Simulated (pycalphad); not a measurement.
An equivalent pycalphad script:

```python
from pycalphad import Database, equilibrium, calculate, variables as v
import numpy as np
db = Database('COST507.tdb')
comps = ['CU', 'Y', 'VA']
phases = ['BCC_A2', 'CU2Y_H', 'CU2Y_R', 'CU4Y', 'CU6Y', 'CU7Y2', 'CUY', 'FCC_A1', 'HCP_A3', 'LIQUID']
eq = equilibrium(db, comps, phases, {v.X('Y'): 0.0149, v.T: np.arange(2000, 499, -25), v.P: 101325, v.N: 1}, output=['HM', 'SM'])
```

Computed with pycalphad from the COST 507 light-alloy database (1999), at 1 atm. These are 1990s assessments: newer ones move some temperatures and phases. Phase fractions are per mole of atoms. Diffusion is slow at the low end, where real alloys seldom reach equilibrium.

Results at three of the temperatures:

```
T = 1400.00 K, P = 101325 Pa, N = 1 mol of atoms
G = -77163 J/mol, H = 42262 J/mol, S = 85.30 J/(mol K)  (SER reference)
chemical potentials (J/mol): Cu -75065, Y -215847
phase             fraction      x(Cu)       x(Y)
LIQUID              1.0000     0.9851     0.0149
```

```
T = 775.00 K, P = 101325 Pa, N = 1 mol of atoms
G = -33842 J/mol, H = 11218 J/mol, S = 58.14 J/(mol K)  (SER reference)
chemical potentials (J/mol): Cu -32435, Y -126837
phase             fraction      x(Cu)       x(Y)
FCC_A1              0.8918     1.0000   1.87e-13
CU6Y                0.1082     0.8623     0.1377
```

```
T = 525.00 K, P = 101325 Pa, N = 1 mol of atoms
G = -20546 J/mol, H = 4460 J/mol, S = 47.63 J/(mol K)  (SER reference)
chemical potentials (J/mol): Cu -19168, Y -111636
phase             fraction      x(Cu)       x(Y)
FCC_A1              0.8970     1.0000      1e-14
CU6Y                0.1030     0.8554     0.1446
```

Changes of the phase set, refined by bisection:

```json
[
 {"T (K)": "1338.0", "phases above": "liquid", "phases below": "fcc + liquid"},
 {"T (K)": "1152.8", "phases above": "fcc + liquid", "phases below": "CU6Y + fcc"}
]
```

Database names, with the compositions (at.%) that they take in these runs: CU6Y: Cu 85-87 Y 13-15. FCC_A1 is fcc.
